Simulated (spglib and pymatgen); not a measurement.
Space group I4/mmm (No. 139); a = b = 3.275 Å, c = 8.776 Å, α = β = γ = 90.00°

```
atom  site  symmetry       x       y       z
----  ----  --------  ------  ------  ------
Ti      2a     4/mmm  0.0000  0.0000  0.0000
Pd      4e       4mm  0.0000  0.0000  0.3431
```

Task: Which reflections appear in the electron diffraction pattern down [101]?

Result: one of each Friedel pair, out to 0.98 1/Å (kinematic intensities, thin crystal, no double diffraction; above 0.5 % of the strongest):

```csv
hkl,g (1/Å),d (Å),I (%)
1 0 -1,0.326,3.068,4.4
020,0.611,1.637,100
1 2 -1,0.692,1.445,3.0
1 -2 -1,0.692,1.445,3.0
3 0 -3,0.978,1.023,32
```

Structure: Materials Project mp-1018121, relaxed with DFT. (spglib and pymatgen; tolerance 0.01 Å.)
